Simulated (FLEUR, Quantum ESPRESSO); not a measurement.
A FLEUR input for a self-consistent single point of CuPt (P1, 2 atoms in the cell) (DFT, LDA (Perdew-Zunger), all-electron FLAPW (FLEUR), scalar-relativistic valence):

Input of the input generator:

```
CuPt FLAPW
&input film=f /
0.3009551749 0.1737564929 0.9376751377
-0.3009551749 0.1737564929 0.9376751377
0.0000000000 -0.3475131609 0.9376751053
8.5539793995
1.0 1.0 1.0

2
29 0.0055830000 -0.0011770000 0.0028740000
78 0.4944170000 0.5011770000 0.4971260000

&comp jspins=1 /
&exco xctyp='pz' /
&kpt div1=9 div2=9 div3=9 /
&end /
```

```xml
<?xml version="1.0" encoding="UTF-8" standalone="no"?>
<fleurInput fleurInputVersion="0.39">
   <comment>
      CuPt FLAPW                                                                                          
   </comment>
   <calculationSetup>
      <cutoffs Kmax="4.0" Gmax="20.0" GmaxXC="20.0" numbands="0"/>
      <scfLoop itmax="100" minDistance="0.00001" maxIterBroyd="40" imix="Anderson" alpha="0.05" precondParam="0.0" spinf="2.0"/>
      <coreElectrons ctail="T" frcor="F" kcrel="0" coretail_lmax="0"/>
      <xcFunctional name="pz" relativisticCorrections="F"/>
      <magnetism jspins="1"/>
      <soc l_soc="F" theta="0.0" phi="0.0" spav="F"/>
      <expertModes spex="0" secvar="F"/>
      <geometryOptimization l_f="T" forcealpha="1.0" forcemix="BFGS" epsdisp="0.00001" epsforce="0.00001"/>
      <ldaU l_linMix="F" mixParam="0.05" spinf="1.0"/>
   </calculationSetup>
   <cell>
      <bzIntegration valenceElectrons="37.0" mode="gauss" fermiSmearingEnergy="0.00499791">
         <kPointListSelection listName="default-1"/>
         <!-- k-points included here -->
         <xi:include xmlns:xi="http://www.w3.org/2001/XInclude" href="kpts.xml"> </xi:include>
      </bzIntegration>
      <!-- symmetry operations included here -->
      <xi:include xmlns:xi="http://www.w3.org/2001/XInclude" href="sym.xml"> </xi:include>
      <bulkLattice scale="1.0">
         <bravaisMatrix>
            <row-1>    2.5743643662675195     1.4863094607959679     8.0208538113091254</row-1>
            <row-2>   -2.5743643662675195     1.4863094607959679     8.0208538113091254</row-2>
            <row-3>    0.0000000000000000    -2.9726204193937287     8.0208535341601923</row-3>
         </bravaisMatrix>
      </bulkLattice>
   </cell>
   <atomSpecies>
      <species name="Copper (Cu)" element="Cu" atomicNumber="29">
         <mtSphere radius="1.97" gridPoints="651" logIncrement="0.019"/>
         <atomicCutoffs lmax="6" lnonsphr="4"/>
         <electronConfig flipSpins="F">
            <coreConfig>(1s1/2) (2s1/2) (2p1/2) (2p3/2)</coreConfig>
            <valenceConfig>(3s1/2) (3p1/2) (3p3/2) (4s1/2) (3d3/2) (3d5/2)</valenceConfig>
            <stateOccupation state="(4s1/2)" spinUp="0.5" spinDown="0.5"/>
         </electronConfig>
         <energyParameters s="4" p="4" d="3" f="4"/>
         <lo type="SCLO" l="0" n="3" eDeriv="0"/>
         <lo type="SCLO" l="1" n="3" eDeriv="0"/>
         <lo type="SCLO" l="1" n="3" eDeriv="1"/>
         <lo type="SCLO" l="2" n="3" eDeriv="2"/>
         <lo type="SCLO" l="3" n="4" eDeriv="2"/>
      </species>
      <species name="Platinum (Pt)" element="Pt" atomicNumber="78">
         <mtSphere radius="2.38" gridPoints="787" logIncrement="0.017"/>
         <atomicCutoffs lmax="7" lnonsphr="5"/>
         <electronConfig flipSpins="F">
            <coreConfig>(1s1/2) (2s1/2) (2p1/2) (2p3/2) (3s1/2) (3p1/2) (3p3/2) (4s1/2) (3d3/2) (3d5/2) (4p1/2) (4p3/2) (4d3/2) (4d5/2) (4f5/2) (4f7/2)</coreConfig>
            <valenceConfig>(5s1/2) (5p1/2) (5p3/2) (6s1/2) (5d3/2) (5d5/2)</valenceConfig>
            <stateOccupation state="(6s1/2)" spinUp="0.5" spinDown="0.5"/>
            <stateOccupation state="(5d3/2)" spinUp="1.8" spinDown="1.8"/>
            <stateOccupation state="(5d5/2)" spinUp="2.7" spinDown="2.7"/>
         </electronConfig>
         <energyParameters s="6" p="6" d="5" f="5"/>
         <lo type="SCLO" l="0" n="5" eDeriv="0"/>
         <lo type="SCLO" l="1" n="5" eDeriv="0"/>
         <lo type="SCLO" l="1" n="5" eDeriv="1"/>
         <lo type="SCLO" l="2" n="5" eDeriv="2"/>
         <lo type="SCLO" l="3" n="5" eDeriv="2"/>
      </species>
   </atomSpecies>
   <atomGroups>
      <atomGroup species="Copper (Cu)">
         <relPos label="                   1">.0055830000 -.0011770000 .0028740000</relPos>
         <force calculate="T" relaxXYZ="TTT"/>
      </atomGroup>
      <atomGroup species="Platinum (Pt)">
         <relPos label="                   2">.4944170000 -.4988230000 .4971260000</relPos>
         <force calculate="T" relaxXYZ="TTT"/>
      </atomGroup>
   </atomGroups>
   <output dos="F" band="F" slice="F">
      <checks vchk="F" cdinf="F"/>
      <bandDOS minEnergy="-.5*Htr" maxEnergy="0.5*Htr" sigma="0.015" storeEVData="T"/>
      <vacuumDOS vacdos="F" integ="F" star="F" nstars="0" locx1="0.0" locy1="0.0" locx2="0.0" locy2="0.0" nstm="0" tworkf="0.0"/>
      <unfoldingBand unfoldBand="F" supercellX="1" supercellY="1" supercellZ="1"/>
      <plotting iplot="0" polar="F">
         <plot TwoD="T" vec1="  1.0  0.0  0.0" vec2="  0.0  1.0  0.0" vec3="  0.0  0.0  1.0" zero="  0.0  0.0  0.0" file="plot"/>
      </plotting>
      <chargeDensitySlicing numkpt="0" minEigenval="0.0" maxEigenval="0.0" nnne="0" pallst="F"/>
      <specialOutput eonly="F"/>
      <magneticCircularDichroism mcd="F" energyLo="-10.0" energyUp="0.0"/>
   </output>
  <!-- We include the file relax.xml here to enable relaxations (see documentation) -->
  <xi:include xmlns:xi="http://www.w3.org/2001/XInclude" href="relax.xml"> <xi:fallback/> </xi:include>
</fleurInput>
```

Write the same calculation as an input for Quantum ESPRESSO.

One input that does it (others would too):

```fortran
&CONTROL
    calculation = 'scf'
    prefix = 'run'
    outdir = './tmp/'
    pseudo_dir = './'
    verbosity = 'high'
    tprnfor = .true.
    tstress = .true.
/
&SYSTEM
    ibrav = 0
    nat = 2
    ntyp = 2
    ecutwfc = 50
    ecutrho = 400
    occupations = 'smearing'
    smearing = 'gauss'
    degauss = 0.0099958
/
&ELECTRONS
    conv_thr = 1e-10
    mixing_beta = 0.5
/
ATOMIC_SPECIES
Cu    63.5460  cu_lda_v1.2.uspp.F.UPF
Pt   195.0840  pt_lda_v1.4.uspp.F.UPF
ATOMIC_POSITIONS {crystal}
Cu    0.0055830000   -0.0011770000    0.0028740000
Pt    0.4944170000    0.5011770000    0.4971260000
K_POINTS {automatic}
9 9 9  0 0 0
CELL_PARAMETERS {bohr}
   2.5743644510     1.4863092813     8.0208537189
  -2.5743644510     1.4863092813     8.0208537189
   0.0000000000    -2.9726204523     8.0208537189
```

Basis, cutoffs, solver keys and any potentials are the target program's own. This input uses DFT, LDA (PZ), plane waves, GBRV 1.5 ultrasoft (LDA) pseudopotentials. LDA parametrisations can differ slightly between programs.

The starting cell comes from a database of computed structures (which also holds hypothetical and non-ambient phases and stackings), without a prior relaxation at this level. Its atoms were displaced at random from the sites of space group no. 166.
